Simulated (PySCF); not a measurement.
Gas-phase reaction: 3 CH₃CHO (ethanal) + 3 C₂H₆ ⇌ 2 C₃H₆ (propylene) + 3 CH₃OCH₃

Method: PySCF energies (xtb for GFN2) plus ideal-gas RRHO corrections (1 bar). 'Table' is the NASA 1993 thermochemical table (part measured, part estimated). † marks an energy on the PBE0/def2-TZVP geometry and frequencies; other levels use their own. MP2 and CCSD(T) freeze the core. 6-31G* has spherical d functions here. All species are closed-shell singlets. B3LYP is the form with VWN-RPA correlation. MP2 isn't extrapolated to the basis-set limit. CCSD(T) isn't extrapolated to the basis-set limit.

| level | ΔH°(298 K), kJ |
|---|---|
| table | 237.2 |
| B3LYP/6-31G* | 253.8 |
| CCSD(T)/def2-TZVPP† | ___ |
| GFN2-xTB | ___ |
| HF/def2-TZVP† | 258.9 |
| MP2/def2-TZVPP† | ___ |
| PBE/def2-SVP | 255.7 |
| PBE0/def2-QZVP† | ___ |
| r2SCAN/def2-TZVP† | 249.9 |
| ωB97X-V/def2-TZVP† | 242.1 |

### Question
Complete the blanks.

### Answer

- CCSD(T)/def2-TZVPP†, ΔH°(298 K), kJ: 240.0
- GFN2-xTB, ΔH°(298 K), kJ: 79.8
- MP2/def2-TZVPP†, ΔH°(298 K), kJ: 249.8
- PBE0/def2-QZVP†, ΔH°(298 K), kJ: 242.6
